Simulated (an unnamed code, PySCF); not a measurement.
Process, species as SMILES: ClC[C](Cl)Cl -> Cl[CH]C(Cl)Cl
Each molecule is optimised on its own at B3LYP-D3(BJ)/def2-TZVP (unnamed code), one conformer each, not searched for the lowest. Frequencies are from the unnamed code or PySCF.

Property: isomerisation energy (enthalpy at 298 K, with B3LYP-D3(BJ) rigid-rotor harmonic-oscillator terms), in kcal/mol. Correlated levels leave the core frozen unless marked. Open shells are spin-unrestricted. Spin-orbit coupling is left out. No relativistic terms. Basis-set limits of correlation are two-point, X^-3; Hartree-Fock from the larger set. [CCSD(T)-MP2]/basis is that difference in the basis named.

| level | program | isomerisation energy (kcal/mol) |
|---|---|---|
| BLYP-D4/def2-TZVPD | unnamed code + dftd4 | 4.4 |
| revPBE/def2-TZVPD | unnamed code | 4.4 |
| r2SCAN/def2-TZVPD | unnamed code | (withheld) |
| BHLYP-D4/def2-TZVPD | unnamed code + dftd4 | (withheld) |
| HSE06/def2-TZVPD | unnamed code | 4.4 |
| RPA@PBE/cc-pV(T+d)Z | unnamed code | (withheld) |
| RI-MP2/CBS(cc-pV(T+d)Z,cc-pV(Q+d)Z)+[CCSD(T)-MP2]/cc-pV(T+d)Z | unnamed code | 3.7 |

Problem. Complete the blanks.

Solution. 
- r2SCAN/def2-TZVPD, isomerisation energy (kcal/mol): 4.2
- BHLYP-D4/def2-TZVPD, isomerisation energy (kcal/mol): 4.1
- RPA@PBE/cc-pV(T+d)Z, isomerisation energy (kcal/mol): 3.6
